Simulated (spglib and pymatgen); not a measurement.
Ce2(Ga3Ir)3: one structure

The cell below is in an arbitrary setting: basis, origin, orientation and order of atoms are not standard.

```yaml
crystal:
  lattice:
    - [-13.13649, 0.00000, -9.47062]
    - [6.56824, -3.81380, 9.47062]
    - [0.00000, 0.00000, 9.47062]
  atoms:
    - { symbol: Ce, position: [0.54777, 0.89309, 0.04044] }
    - { symbol: Ce, position: [0.21649, 0.89309, 0.70916] }
    - { symbol: Ce, position: [0.54883, 0.55777, 0.87682] }
    - { symbol: Ce, position: [0.88011, 0.55777, 0.20810] }
    - { symbol: Ga, position: [0.88314, 0.89511, 0.68826] }
    - { symbol: Ga, position: [0.09115, 0.10745, 0.36946] }
    - { symbol: Ga, position: [0.41783, 0.96449, 0.33910] }
    - { symbol: Ga, position: [0.88283, 0.56321, 0.53309] }
    - { symbol: Ga, position: [0.21346, 0.55575, 0.85794] }
    - { symbol: Ga, position: [0.21346, 0.55575, 0.22900] }
    - { symbol: Ga, position: [0.55155, 0.56321, 0.20181] }
    - { symbol: Ga, position: [0.88314, 0.89511, 0.05932] }
    - { symbol: Ga, position: [0.54505, 0.88765, 0.71545] }
    - { symbol: Ga, position: [0.21377, 0.88765, 0.38417] }
    - { symbol: Ga, position: [0.55155, 0.56321, 0.54639] }
    - { symbol: Ga, position: [0.21377, 0.88765, 0.03959] }
    - { symbol: Ga, position: [0.88283, 0.56321, 0.87767] }
    - { symbol: Ga, position: [0.88747, 0.10745, 0.16578] }
    - { symbol: Ga, position: [0.20913, 0.34341, 0.75148] }
    - { symbol: Ga, position: [0.00545, 0.34341, 0.54780] }
    - { symbol: Ga, position: [0.67877, 0.48637, 0.57816] }
    - { symbol: Ga, position: [0.54505, 0.88765, 0.37087] }
    - { symbol: Ir, position: [0.87742, 0.22543, 0.78775] }
    - { symbol: Ir, position: [0.54830, 0.22543, 0.45863] }
    - { symbol: Ir, position: [0.21918, 0.22543, 0.12951] }
    - { symbol: Ir, position: [0.54830, 0.22543, 0.95863] }
    - { symbol: Ir, position: [0.21918, 0.22543, 0.62951] }
    - { symbol: Ir, position: [0.87742, 0.22543, 0.28775] }
```

Find the space group, the conventional cell and the occupied Wyckoff positions.

Orthorhombic, point group mmm, Pearson symbol oS56; the primitive cell holds 28 atoms. Sites, in one of the equivalent choices of origin:

Space group Cmcm (No. 63); a = 13.136 Å, b = 7.628 Å, c = 9.471 Å, α = β = γ = 90.00°

```tsv
atom	site	symmetry	x	y	z
Ce	8g	..m	0.3344	0.3338	0.2500
Ga	4c	m2m	0.0000	0.1305	0.2500
Ga	16h	1	0.1656	0.1689	0.0777
Ga	8f	m..	0.0000	0.6652	0.0645
Ga	8g	..m	0.1018	0.4410	0.2500
Ir	8e	2..	0.3291	0.0000	0.0000
Ir	4a	2/m..	0.0000	0.0000	0.0000
```

Coordinates from mp-1213877 of the Materials Project (computed, not measured). By spglib and pymatgen, symprec 0.01 Å.
